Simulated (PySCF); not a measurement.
Gas-phase reaction: TiF4 + 2 O → TiO2 + 2 F2

Energies from PySCF, thermal terms from the rigid-rotor harmonic-oscillator model, ideal gas at 1 bar. † marks an energy on the PBE0/def2-TZVP geometry and frequencies; other levels use their own. 6-31G* has spherical d functions here. Open shells (unrestricted): O (multiplicity 3); the rest are closed-shell singlets. Spin-orbit splitting is ignored; it lowers the true energy and changes the entropy of O.

BLYP/def2-TZVP† gives ΔH°(298 K) = 686 kJ.

Task: What do PBE/def2-SVP, r2SCAN/def2-TZVP†, HF/6-31G* give?

Result: PBE/def2-SVP: 659 kJ; r2SCAN/def2-TZVP†: 787 kJ; HF/6-31G*: 1445 kJ. For scale, ΔH°(298 K) is 686 kJ at this level, 797 kJ at ωB97M-V/def2-TZVP†, and runs from 436 to 1445 kJ over the 20 levels computed.
